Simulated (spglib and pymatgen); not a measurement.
```cif
data_Cd2Mn14O24
_chemical_formula_sum 'Mn14 Cd2 O24'
_space_group_name_H-M_alt 'Im-3'
_space_group_IT_number 204
_space_group_name_Hall '-I 2 2 3'
_cell_length_a 7.50708
_cell_length_b 7.50708
_cell_length_c 7.50708
_cell_angle_alpha 90.000
_cell_angle_beta 90.000
_cell_angle_gamma 90.000
loop_
_atom_site_label
_atom_site_type_symbol
_atom_site_symmetry_multiplicity
_atom_site_Wyckoff_symbol
_atom_site_fract_x
_atom_site_fract_y
_atom_site_fract_z
_atom_site_occupancy
Mn1 Mn 6 b 0.00000 0.00000 0.50000 1
Mn2 Mn 8 c 0.25000 0.25000 0.25000 1
Cd1 Cd 2 a 0.00000 0.00000 0.00000 1
O1 O 24 g 0.00000 0.17934 0.30937 1
```

**Question.** Which lines does a powder of this crystal give with Cu Kα radiation (λ = 1.54184 Å)?

**Answer.** Simulated powder pattern, Cu Kα, λ = 1.54184 Å (kinematic, ideal powder, no thermal factors, no anomalous dispersion; the 30 strongest lines at most, above 1 %, up to 2θ = 90°):

```csv
2θ (°),I/Imax (%),hkl
16.70,7.1,(110)
29.14,2.5,(211)
33.77,100,(220)
37.90,10,(310)+(301)
41.68,4.0,(222)
45.19,8.9,(321)+(312)
48.51,27,(400)
60.41,48,(422)
63.15,2.1,(413)+(431)
71.03,12,(440)
73.57,1.8,(503)+(433)
76.07,1.1,(600)+(442)
78.55,2.5,(532)+(611)
81.01,15,(602)+(620)
88.29,1.1,(631)+(613)
```

Structure: Materials Project mp-1105241, relaxed with DFT. Analysis: spglib and pymatgen, 0.01 Å.
